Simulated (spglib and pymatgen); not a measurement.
Simulated powder pattern, Fe Kα, λ = 1.93735 Å (kinematic, ideal powder, no thermal factors, no anomalous dispersion; the 14 strongest lines at most, above 1 %, up to 2θ = 90°):

| 2θ (°) | I/Imax (%) |
|---|---|
| 33.51 | 31 |
| 40.71 | 29 |
| 43.03 | 24 |
| 49.73 | 100 |
| 53.21 | 26 |
| 55.20 | 13 |
| 56.71 | 30 |
| 57.82 | 9.7 |
| 59.64 | 18 |
| 60.60 | 20 |
| 69.81 | 12 |
| 74.61 | 11 |
| 75.48 | 15 |
| 81.50 | 14 |

### Question
To which candidate does the pattern belong?
A) TiNbB2, Amm2 (No. 38), a = 3.1005 Å, b = 3.2968 Å, c = 8.6642 Å, α = β = γ = 90.00°
B) NbCoB2, Pnma (No. 62), a = 5.9263 Å, b = 3.1651 Å, c = 8.1585 Å, α = β = γ = 90.00°
C) ZrNbB4, P6/mmm (No. 191), a = b = 3.1384 Å, c = 6.8857 Å, α = β = 90.00°, γ = 120.00°
D) NbCoO4, C2/m (No. 12), a = 12.2577 Å, b = 3.8406 Å, c = 6.5516 Å, α = γ = 90.00°, β = 107.88°

### Answer
B, NbCoB2, Pnma (No. 62), a = 5.9263 Å, b = 3.1651 Å, c = 8.1585 Å, α = β = γ = 90.00°

Other candidates: TiNbB2, DFT-relaxed, Materials Project mp-1216709; NbCoO4, DFT-relaxed, Materials Project mp-31518; ZrNbB4, DFT-relaxed, Materials Project mp-1215211.

The structure is the DFT-relaxed one (GGA, GGA+U or r2SCAN) of Materials Project entry mp-20877. (spglib and pymatgen; tolerance 0.01 Å.)
